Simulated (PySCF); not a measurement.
Gas-phase reaction: 4 C2H5 + 2 O ⇌ 2 CH3OCH3 + C4H8 (cis-2-butene)

Method: PySCF energies plus ideal-gas RRHO corrections (1 bar). 'Table' is the NASA 1993 thermochemical table (part measured, part estimated). † marks an energy on the PBE0/def2-TZVP geometry and frequencies; other levels use their own. Open shells (unrestricted): C2H5 (multiplicity 2), O (multiplicity 3); the rest are closed-shell singlets. Spin-orbit splitting is ignored; it lowers the true energy and changes the entropy of O. The table's entry may be an old estimate for C2H5, C4H8 (cis-2-butene) (not checked at source).

ωB97M-V/def2-TZVP† gives ΔH°(298 K) = -1354.1 kJ.

**Question.** What does PBE0/def2-TZVP give, and where does the table lie?

**Answer.** PBE0/def2-TZVP: -1297.6 kJ. Table: -1348.6 kJ.
